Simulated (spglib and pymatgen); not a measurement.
Space group P-1 (No. 2); a = 4.8429 Å, b = 5.3164 Å, c = 6.1703 Å, α = 72.57°, β = 87.14°, γ = 68.74°

```
atom  site  symmetry       x       y       z
----  ----  --------  ------  ------  ------
Cu      2i         1  0.2719  0.2169  0.3194
Cu      1a        -1  0.0000  0.0000  0.0000
P       2i         1  0.3593  0.3483  0.7794
O       2i         1  0.3762  0.1441  0.6380
O       2i         1  0.2285  0.2264  0.0056
O       2i         1  0.3319  0.6569  0.1695
O       2i         1  0.1549  0.6457  0.6559
```

Question: Expand the sites to the full conventional cell.

Answer: 13 atoms, in fractional coordinates:

| atom | x | y | z |
|---|---|---|---|
| Cu | 0.2719 | 0.2169 | 0.3194 |
| Cu | 0.7281 | 0.7831 | 0.6806 |
| Cu | 0.0000 | 0.0000 | 0.0000 |
| P | 0.3593 | 0.3483 | 0.7794 |
| P | 0.6407 | 0.6517 | 0.2206 |
| O | 0.3762 | 0.1441 | 0.6380 |
| O | 0.6238 | 0.8559 | 0.3620 |
| O | 0.2285 | 0.2264 | 0.0056 |
| O | 0.7715 | 0.7736 | 0.9944 |
| O | 0.3319 | 0.6569 | 0.1695 |
| O | 0.6681 | 0.3431 | 0.8305 |
| O | 0.1549 | 0.6457 | 0.6559 |
| O | 0.8451 | 0.3543 | 0.3441 |

Coordinates from mp-4093 of the Materials Project (computed, not measured). By spglib and pymatgen, symprec 0.01 Å.
